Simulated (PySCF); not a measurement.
Gas-phase reaction: AlO + 2 H + AlF2 → AlH + AlF2OH

Computed with PySCF (xtb for GFN2) and rigid-rotor harmonic-oscillator thermochemistry at 1 bar. † marks an energy on the PBE0/def2-TZVP geometry and frequencies; other levels use their own. Open shells (unrestricted): AlO (multiplicity 2), H (multiplicity 2), AlF2 (multiplicity 2); the rest are closed-shell singlets. GFN2 has no spin-polarisation term. B3LYP is the form with VWN-RPA correlation. AlF2OH: computed as isolated molecules; such fragments, hydroxides, amides, oligomers or adducts are transient or little studied in the gas.

```
level               ΔH°(298 K), kJ
------------------  --------------
B3LYP/def2-TZVP†              -737
GFN2-xTB                (withheld)
PBE/def2-SVP                  -694
PBE/def2-TZVP†          (withheld)
PBE0/def2-TZVP          (withheld)
r2SCAN/def2-TZVP†             -706
LDA/def2-TZVP†          (withheld)
ωB97M-V/def2-TZVP†            -773
ωB97X-V/def2-TZVP†            -763
```

**Question.** Complete the blanks.

**Answer.** 
- GFN2-xTB, ΔH°(298 K), kJ: -715
- PBE/def2-TZVP†, ΔH°(298 K), kJ: -686
- PBE0/def2-TZVP, ΔH°(298 K), kJ: -724
- LDA/def2-TZVP†, ΔH°(298 K), kJ: -765
